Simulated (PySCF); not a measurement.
Gas-phase reaction: HBO₂ + 6 HCl → BH₃ + 2 H₂O + 3 Cl₂

Energies from PySCF, thermal terms from the rigid-rotor harmonic-oscillator model, ideal gas at 1 bar. Table values come from the NASA 1993 polynomials. † marks an energy on the PBE0/def2-TZVP geometry and frequencies; other levels use their own. CCSD(T) freezes the core. 6-31G* has spherical d functions here. All species are closed-shell singlets. CCSD(T) isn't extrapolated to the basis-set limit. The table's entry may be an old estimate for HBO₂, BH₃ (not checked at source).

HF/6-31G* gives ΔH°(298 K) = 788.0 kJ.

**Question.** What does CCSD(T)/def2-TZVPP† give, and where does the table lie?

**Answer.** CCSD(T)/def2-TZVPP†: 749.2 kJ. Table: 737.5 kJ.
